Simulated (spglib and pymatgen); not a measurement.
# Na(TeMo)3: one structure

This cell was written in a non-standard basis with a shifted origin.

```cif
data_Mo6Na2Te6
_chemical_formula_sum 'Mo6 Na2 Te6'
_space_group_name_H-M_alt 'P 1'
_space_group_IT_number 1
_cell_length_a 9.40046
_cell_length_b 16.91870
_cell_length_c 4.59744
_cell_angle_alpha 105.768
_cell_angle_beta 90.000
_cell_angle_gamma 33.546
loop_
_space_group_symop_operation_xyz
  'x, y, z'
loop_
_atom_site_label
_atom_site_type_symbol
_atom_site_fract_x
_atom_site_fract_y
_atom_site_fract_z
_atom_site_occupancy
Mo1 Mo 0.95845 0.30138 0.84472 1
Mo2 Mo 0.86199 0.43901 0.48236 1
Mo3 Mo 0.49490 0.08138 0.62472 1
Mo4 Mo 0.27490 0.12256 0.16590 1
Mo5 Mo 0.39844 0.21902 0.26236 1
Mo6 Mo 0.08199 0.39783 0.94118 1
Na1 Na 0.17844 0.92686 0.97020 1
Na2 Na 0.17844 0.59353 0.13687 1
Te1 Te 0.71102 0.34552 0.38887 1
Te2 Te 0.85731 0.87810 0.92144 1
Te3 Te 0.49958 0.64229 0.18564 1
Te4 Te 0.64587 0.17487 0.71821 1
Te5 Te 0.96700 0.55697 0.60031 1
Te6 Te 0.38989 0.96343 0.50677 1
```

Task: Reduce this cell to its standard setting and name the space group.

Result: Hexagonal, point group 6/m, Pearson symbol hP14; the primitive cell holds 14 atoms. Sites, in one of the equivalent choices of origin:

Space group P6₃/m (No. 176); a = 9.400 Å, b = 9.400 Å, c = 4.597 Å, α = 90.00°, β = 90.00°, γ = 120.00°

```
atom  site  symmetry       x       y       z
----  ----  --------  ------  ------  ------
Na      2c      -6..  0.3333  0.6667  0.2500
Te      6h       m..  0.3821  0.0853  0.2500
Mo      6h       m..  0.1376  0.1788  0.2500
```

Coordinates from mp-976892 of the Materials Project (computed, not measured). By spglib and pymatgen, symprec 0.01 Å.
